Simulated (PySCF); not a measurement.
Gas-phase reaction: 2 HCN + 3 C4H8 (trans-2-butene) = 2 CH2NH + 4 C3H5 (allyl)

Method: PySCF energies (xtb for GFN2) plus ideal-gas RRHO corrections (1 bar). S°(298 K) at PBE0/def2-TZVP differs from the NASA 1993 table for C3H5 (allyl) (-17 J/mol/K); whether the harmonic model or the table's entry is off was not settled. † marks an energy on the PBE0/def2-TZVP geometry and frequencies; other levels use their own. MP2 freezes the core. Open shells (unrestricted): C3H5 (allyl) (multiplicity 2); the rest are closed-shell singlets. GFN2 has no spin-polarisation term. CH2NH: computed as isolated molecules; such fragments, hydroxides, amides, oligomers or adducts are transient or little studied in the gas. MP2 isn't extrapolated to the basis-set limit; its ΔH°(298 K) is 794.4 kJ in def2-SVP and 781.2 kJ in def2-TZVPP. The harmonic model lacks anharmonicity and excited electronic states, which grow with temperature; levels with a mode under 35 cm⁻¹ are left out. Internal rotation in C4H8 (trans-2-butene) is treated as a harmonic vibration of one conformer, which makes the entropy rough. Warning, spin contamination: C3H5 (allyl) (HF/def2-TZVP†, MP2/def2-TZVPP†).

```json
[
 {"level": "GFN2-xTB", "ΔE electronic, kJ": "776", "ΔH°(298 K), kJ": "736", "ΔS°(298 K), J/K": "198", "ΔG°(1200 K), kJ": "496"},
 {"level": "HF/def2-TZVP†", "ΔE electronic, kJ": "367", "ΔH°(298 K), kJ": "337", "ΔS°(298 K), J/K": "207", "ΔG°(1200 K), kJ": "91"},
 {"level": "M06-2X/def2-TZVP†", "ΔE electronic, kJ": "665", "ΔH°(298 K), kJ": "635", "ΔS°(298 K), J/K": "207", "ΔG°(1200 K), kJ": "389"},
 {"level": "MP2/def2-TZVPP†", "ΔE electronic, kJ": "811", "ΔH°(298 K), kJ": "781", "ΔS°(298 K), J/K": "207", "ΔG°(1200 K), kJ": "535"},
 {"level": "PBE/def2-TZVP†", "ΔE electronic, kJ": "583", "ΔH°(298 K), kJ": "553", "ΔS°(298 K), J/K": "207", "ΔG°(1200 K), kJ": "307"},
 {"level": "ωB97M-V/def2-TZVP†", "ΔE electronic, kJ": "645", "ΔH°(298 K), kJ": "615", "ΔS°(298 K), J/K": "207", "ΔG°(1200 K), kJ": "369"},
 {"level": "ωB97X-V/def2-TZVP†", "ΔE electronic, kJ": "638", "ΔH°(298 K), kJ": "608", "ΔS°(298 K), J/K": "207", "ΔG°(1200 K), kJ": "362"}
]
```
ΔH° is lowest at HF/def2-TZVP† and highest at MP2/def2-TZVPP†. No reference value is set beside these.
